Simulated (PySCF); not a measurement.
Gas-phase reaction: C2H2 (acetylene) + 6 GeH3 ⇌ 2 CH3GeH3 + 4 GeH2

Method: PySCF energies (xtb for GFN2) plus ideal-gas RRHO corrections (1 bar). † marks an energy on the PBE0/def2-TZVP geometry and frequencies; other levels use their own. MP2 freezes the core. 6-31G* has spherical d functions here. Open shells (unrestricted): GeH3 (multiplicity 2); the rest are closed-shell singlets. GFN2 has no spin-polarisation term. Ge: all electrons, no relativistic terms. GeH3, GeH2: computed as isolated molecules; such fragments, hydroxides, amides, oligomers or adducts are transient or little studied in the gas. MP2 isn't extrapolated to the basis-set limit; its ΔH°(298 K) is -376.8 kJ in def2-SVP and -414.3 kJ in def2-TZVPP. The harmonic model lacks anharmonicity and excited electronic states, which grow with temperature; levels with a mode under 35 cm⁻¹ are left out. Internal rotation in CH3GeH3 is treated as a harmonic vibration of one conformer, which makes the entropy rough.

```tsv
level	ΔE electronic, kJ	ΔH°(298 K), kJ	ΔS°(298 K), J/K	ΔG°(600 K), kJ
BLYP/def2-TZVP†	-512	-477	-159	-381
GFN2-xTB	-922	-869	-158	-772
HF/6-31G*	-333	-296	-157	-200
MP2/def2-TZVPP†	-449	-414	-159	-318
PBE/def2-SVP	-496	-462	-158	-366
PBE0/def2-QZVP†	-473	-438	-159	-342
PBE0/def2-TZVP	-479	-444	-159	-347
r2SCAN/def2-TZVP†	-417	-383	-159	-286
LDA/def2-TZVP†	-535	-500	-159	-404
```
ΔH° is lowest at GFN2-xTB and highest at HF/6-31G*. No reference value is set beside these.
